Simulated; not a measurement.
Related cells compared by their volume per atom.

Cell A: LiCl (rock salt, Fm-3m), 2 atoms in the cell, k-point mesh 12×12×12 on the run's own vectors.
```yaml
crystal:
  lattice:
    - [0.00000, 2.57446, 2.57446]
    - [2.57446, 0.00000, 2.57446]
    - [2.57446, 2.57446, 0.00000]
  atoms:
    - { symbol: Li, position: [0.00000, 0.00000, 0.00000] }
    - { symbol: Cl, position: [0.50000, 0.50000, 0.50000] }
```

Cell B: LiCl (wurtzite, P6₃mc), 4 atoms in the cell; this is a cell whose start was taken from, or built on, an entry of a structure database, and that this text hasn't matched to a measured one, k-point mesh 12×12×6 on the run's own vectors.
```xyz
4
Lattice="3.9254 0.0000 0.0000 -1.9627 3.3995 0.0000 0.0000 0.0000 6.2896" Properties=species:S:1:pos:R:3 pbc="T T T"
Li     1.9627     1.1332     5.5209
Li     0.0000     2.2663     2.3761
Cl     1.9627     1.1332     3.1273
Cl     0.0000     2.2663     6.2721
```

Cell C: LiBr (rock salt, Fm-3m), 2 atoms in the cell, k-point mesh 10×10×10 on the run's own vectors.
```
LiBr
1.0
    0.00000     2.75444     2.75444
    2.75444     0.00000     2.75444
    2.75444     2.75444     0.00000
Li Br
1 1
Direct
  0.00000   0.00000   0.00000
  0.50000   0.50000   0.50000
```

Cell D: LiBr (wurtzite, P6₃mc), 4 atoms in the cell; this is a cell whose start was taken from, or built on, an entry of a structure database, and that this text hasn't matched to a measured one, k-point mesh 12×12×6 on the run's own vectors.
```yaml
crystal:
  lattice:
    - [4.18911, 0.00000, 0.00000]
    - [-2.09456, 3.62788, 0.00000]
    - [0.00000, 0.00000, 6.75052]
  atoms:
    - { symbol: Li, position: [0.66667, 0.33333, 0.87705] }
    - { symbol: Li, position: [0.33333, 0.66667, 0.37705] }
    - { symbol: Br, position: [0.66667, 0.33333, 0.49795] }
    - { symbol: Br, position: [0.33333, 0.66667, 0.99795] }
```

Computed with an electronic-structure code (plane waves, PAW), the program's default PAW set. Each column's cells are at rest at that level. Cells are local rest points, mostly with their start's symmetry. The meshes named are those of the closing points.

Values (Å³):

```tsv
system	PBE
A	17.06
B	20.98
C	20.90
D	25.65
```

With PBE the value is lowest for A and highest for D.

The program is a first-principles code.
